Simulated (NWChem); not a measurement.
```tsv
	SMILES	formula	geometry optimised at
A	C[SiH2]CF	C2H7FSi	PBE-D3(BJ)/def2-SVP
B	O[Si]I	SiHOI, singlet	PBE0/def2-SVP
C	[CH3][W](=[NH])(=[O])[F]	CH4FNOW	PBE0/def2-SVP
D	[Br][Ge][I]	GeIBr, singlet	PBE0/def2-SVP
```

**Question.** Rank by dipole moment, lowest first, as NWChem gives it at CAM-B3LYP/def2-SVP; def2 core potentials past Kr. Flexible species stand in one conformer each, which need not be the lowest.

**Answer.** A (1.45 D), D (1.78 D), C (2.08 D), B (3.09 D)
